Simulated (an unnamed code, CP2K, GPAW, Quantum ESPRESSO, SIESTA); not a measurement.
**SbPd (P1, 4 atoms in the cell) computed with different codes at matched settings**

Self-consistent single point, at a second geometry (lattice scaled by 0.98). First geometry:

```
CELL_PARAMETERS angstrom
      4.11157     0.00000     0.00000
     -2.05579     3.56072     0.00000
      0.00000     0.00000     5.64108
ATOMIC_POSITIONS crystal
  Sb 0.33646 0.67263 0.25146
  Sb 0.67209 0.33100 0.75109
  Pd 0.00412 0.00892 0.00610
  Pd 0.98732 0.98745 0.49135
```

Shared settings, as the unnamed code writes them: kpoints.mp_grid.grid = 5 5 3; scf.occupations.method = gaussian; scf.occupations.width = 0.0073 Ry. Potentials and cutoffs stand in the table.

| code | model | ΔF from the first geometry (meV/atom) | pressure (GPa) | largest force (eV/Å) | cutoff |
|---|---|---|---|---|---|
| SIESTA | LDA PW92, numerical atomic orbitals DZP, PseudoDojo LDA standard norm-conserving potentials (rewritten from UPF to PSML) | 4.0 | 4.85 | 1.013 | grid 400 Ry |
| GPAW | LDA (Perdew-Wang 92), GPAW PAW datasets LDA (gpaw-data 1.0.1) | -18.6 | 1.41 | 0.845 | 600 eV |
| Quantum ESPRESSO | LDA (PZ), PSlibrary PAW (LDA) pseudopotentials | -15.2 | 1.28 | 0.884 | 40 Ry |
| unnamed code | LDA (PW92), PAW files made with PBE | -16.4 | 1.75 | 0.858 | 30.9 Ry |
| CP2K | LDA (Pade form), GPW, DZVP-MOLOPT-SR-GTH basis, GTH-PADE potentials (GTH_POTENTIALS) | -24.6 | 0.91 | 0.836 | grid 500 Ry |

For Quantum ESPRESSO (by 0.7 GPa) the energy change implies a higher mean pressure, against the two pressures, than for the other programs: a sign of finite-basis (Pulay) stress.

Size of the force on each atom (eV/Å): Sizes of forces hide their directions.

```
code                Sb1    Sb2    Pd3    Pd4
----------------  -----  -----  -----  -----
SIESTA            0.320  0.306  0.783  1.013
GPAW              0.254  0.242  0.674  0.845
Quantum ESPRESSO  0.266  0.253  0.705  0.884
unnamed           0.260  0.248  0.681  0.858
CP2K              0.257  0.232  0.667  0.836
```

On the unnamed code's run: spin-orbit coupling is off. Spin polarisation is off.

The spread over the programs that give each value: ΔF from the first geometry within 28.6 meV/atom; pressure within 3.94 GPa; largest force within 0.177 eV/Å.

SIESTA and CP2K use small atom-centred bases, whose incompleteness enters pressures, forces and empty levels differently from a plane-wave cutoff. The unnamed code's pressure is given at a fixed set of plane waves, as the other plane-wave codes print theirs; with its correction for the finite basis it is 1.78 GPa. The same LDA comes in different parametrisations, which differ slightly. In the pressure, SIESTA (by 3.45) lies more than 1 GPa from the median of the plane-wave programs. In the force vectors, SIESTA (by 0.159) lies more than 0.08 eV/Å from the median of the plane-wave programs.

The shared mesh is coarse (it stands for a supercell whose shortest vector is 17 Å), so the values are not converged in it.

The starting cell comes from a database of computed structures (which also holds hypothetical and non-ambient phases and stackings), without a prior relaxation at this level. Its atoms were displaced at random from the sites of space group no. 194. For this run, on top of that: lattice scaled by 0.98.

Left out of this page: Elk (not drawn, or without a comparable value).

Keys are those of the unnamed code.
